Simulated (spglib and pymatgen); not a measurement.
## SrH2O2 in Pnma

Space group Pnma (No. 62); a = 9.838 Å, b = 3.913 Å, c = 6.011 Å, α = β = γ = 90.00°

| atom | site | symmetry | x | y | z |
|---|---|---|---|---|---|
| Sr | 4c | .m. | 0.1595 | 0.2500 | 0.1024 |
| H | 4c | .m. | 0.0265 | 0.7500 | 0.3713 |
| H | 4c | .m. | 0.4079 | 0.2500 | 0.1849 |
| O | 4c | .m. | 0.1248 | 0.7500 | 0.3731 |
| O | 4c | .m. | 0.3936 | 0.2500 | 0.3457 |

Q: Do the factor-group analysis of the Γ-point phonons.

A: Point group mmm, 20 atoms in the primitive cell, 60 modes. Γ = 10Ag + 5B1g + 10B2g + 5B3g + 5Au + 10B1u + 5B2u + 10B3u. Acoustic: B1u + B2u + B3u. IR active: 9B1u + 4B2u + 9B3u. Raman active: 10Ag + 5B1g + 10B2g + 5B3g. Silent: 5Au. (Labels as in phonopy's character tables, standard setting.)

Structure: Materials Project mp-27425, relaxed with DFT. (spglib and pymatgen; tolerance 0.01 Å.)
